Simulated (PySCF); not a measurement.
Gas-phase reaction: 2 (CH3)3SiH + i-Si4H10 → 6 SiH4 + C6H6

Method: PySCF energies plus ideal-gas RRHO corrections (1 bar). † marks an energy on the PBE0/def2-TZVP geometry and frequencies; other levels use their own. All species are closed-shell singlets. B3LYP is the form with VWN-RPA correlation. The harmonic model lacks anharmonicity and excited electronic states, which grow with temperature; levels with a mode under 35 cm⁻¹ are left out. Internal rotation in (CH3)3SiH, i-Si4H10 is treated as a harmonic vibration of one conformer, which makes the entropy rough.

ΔH° and ΔS° at 298 K: B3LYP/def2-TZVP† 332 kJ, 425 J/K; HF/def2-TZVP† 276 kJ, 425 J/K; M06-2X/def2-TZVP† 425 kJ, 425 J/K; PBE/def2-SVP 397 kJ, 424 J/K; PBE0/def2-TZVP 449 kJ, 425 J/K; ωB97X-V/def2-TZVP† 436 kJ, 425 J/K.

**Question.** With the heat capacities included, give log10 K (1 bar) at 600, 1400, 1600, 1800, 2000 K from B3LYP/def2-TZVP†, HF/def2-TZVP†, M06-2X/def2-TZVP†, PBE/def2-SVP, PBE0/def2-TZVP, ωB97X-V/def2-TZVP†.

**Answer.** 
```tsv
T (K)	B3LYP/def2-TZVP†	HF/def2-TZVP†	M06-2X/def2-TZVP†	PBE/def2-SVP	PBE0/def2-TZVP	ωB97X-V/def2-TZVP†
600	-7.3	-2.4	-15.4	-13.0	-17.5	-16.3
1400	7.7	9.8	4.3	5.2	3.4	3.9
1600	9.0	10.8	6.0	6.8	5.2	5.6
1800	10.0	11.6	7.3	8.0	6.6	7.0
2000	10.7	12.2	8.3	8.9	7.7	8.0
```
